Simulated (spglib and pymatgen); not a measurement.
```
CELL_PARAMETERS angstrom
     -2.16793     2.16793     5.59596
      2.16793    -2.16793     5.59596
      2.16793     2.16793    -5.59596
ATOMIC_POSITIONS crystal
  Eu 0.00000 0.00000 0.00000
  Al 0.75000 0.25000 0.50000
  Al 0.25000 0.75000 0.50000
  Al 0.61422 0.61422 0.00000
  Al 0.38578 0.38578 0.00000
```

Task: Give it as an XYZ file.

Result: 
```xyz
5
Lattice="-2.1679 2.1679 5.5960 2.1679 -2.1679 5.5960 2.1679 2.1679 -5.5960" Properties=species:S:1:pos:R:3 pbc="T T T"
Eu     0.0000     0.0000     0.0000
Al     0.0000     2.1679     2.7980
Al     2.1679     0.0000     2.7980
Al     0.0000     0.0000     6.8743
Al     0.0000     0.0000     4.3176
```

The structure is the DFT-relaxed one (GGA, GGA+U or r2SCAN) of Materials Project entry mp-582799. By spglib and pymatgen, symprec 0.01 Å.
